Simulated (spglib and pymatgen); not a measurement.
Space group Pccm (No. 49); a = 5.117 Å, b = 9.724 Å, c = 8.415 Å, α = 90.00°, β = 90.00°, γ = 90.00°

| atom | site | symmetry | x | y | z |
|---|---|---|---|---|---|
| Cs | 2g | 222 | 0.0000 | 0.5000 | 0.2500 |
| Tb | 2e | 222 | 0.0000 | 0.0000 | 0.2500 |
| Mo | 4q | ..m | 0.5252 | 0.1915 | 0.0000 |
| O | 4q | ..m | 0.2488 | 0.0682 | 0.0000 |
| O | 8r | 1 | 0.2604 | 0.1795 | 0.3293 |
| O | 4q | ..m | 0.3889 | 0.3573 | 0.0000 |

### Question
Do the factor-group analysis of the Γ-point phonons.

### Answer
Point group mmm, 24 atoms in the primitive cell, 72 modes. Γ = 9Ag + 11B1g + 8B2g + 8B3g + 6Au + 8B1u + 11B2u + 11B3u. Acoustic: B1u + B2u + B3u. IR active: 7B1u + 10B2u + 10B3u. Raman active: 9Ag + 11B1g + 8B2g + 8B3g. Silent: 6Au. (Labels as in phonopy's character tables, standard setting.)

The structure is the DFT-relaxed one (GGA, GGA+U or r2SCAN) of Materials Project entry mp-1213293. Analysis: spglib and pymatgen, 0.01 Å.
